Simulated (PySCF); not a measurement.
Gas-phase reaction: 2 GeH2F2 + GeH4 → Ge3H8 + 2 F2

Energies from PySCF, thermal terms from the rigid-rotor harmonic-oscillator model, ideal gas at 1 bar. † marks an energy on the PBE0/def2-TZVP geometry and frequencies. CCSD(T) freezes the core. All species are closed-shell singlets. Ge: all electrons, no relativistic terms. GeH2F2: computed as isolated molecules; such fragments, hydroxides, amides, oligomers or adducts are transient or little studied in the gas. CCSD(T) isn't extrapolated to the basis-set limit.

PBE0/def2-QZVP† gives ΔH°(298 K) = 1235 kJ.

Q: What do ωB97M-V/def2-TZVP†, ωB97X-V/def2-TZVP†, CCSD(T)/def2-SVP† give?

A: ωB97M-V/def2-TZVP†: 1247 kJ; ωB97X-V/def2-TZVP†: 1248 kJ; CCSD(T)/def2-SVP†: 1225 kJ. For scale, ΔH°(298 K) is 1235 kJ at this level, 1247 kJ at ωB97M-V/def2-TZVP†, and runs from 1148 to 1397 kJ over the 18 levels computed.
